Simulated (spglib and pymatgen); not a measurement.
TiPd3 in Pm-3m

Space group Pm-3m (No. 221); a = b = c = 3.898 Å, α = β = γ = 90.00°

```tsv
atom	site	symmetry	x	y	z
Ti	1a	m-3m	0.0000	0.0000	0.0000
Pd	3c	4/mm.m	0.0000	0.5000	0.5000
```

The cell is strained by -2 % along [001]; perpendicular directions and fractional coordinates are kept.

### Question
Give the symmetry of the changed crystal and its independent sites.

### Answer
Tetragonal, point group 4/mmm (order 16, from 48), Pearson symbol tP4. (No energy is implied.) Sites in one of the equivalent settings:

Space group P4/mmm (No. 123); a = b = 3.898 Å, c = 3.820 Å, α = β = γ = 90.00°

```csv
atom,site,symmetry,x,y,z
Ti,1a,4/mmm,0.0000,0.0000,0.0000
Pd,2e,mmm.,0.0000,0.5000,0.5000
Pd,1c,4/mmm,0.5000,0.5000,0.0000
```

The structure is the DFT-relaxed one (GGA, GGA+U or r2SCAN) of Materials Project entry mp-636328. Worked out with spglib and pymatgen to 0.01 Å.
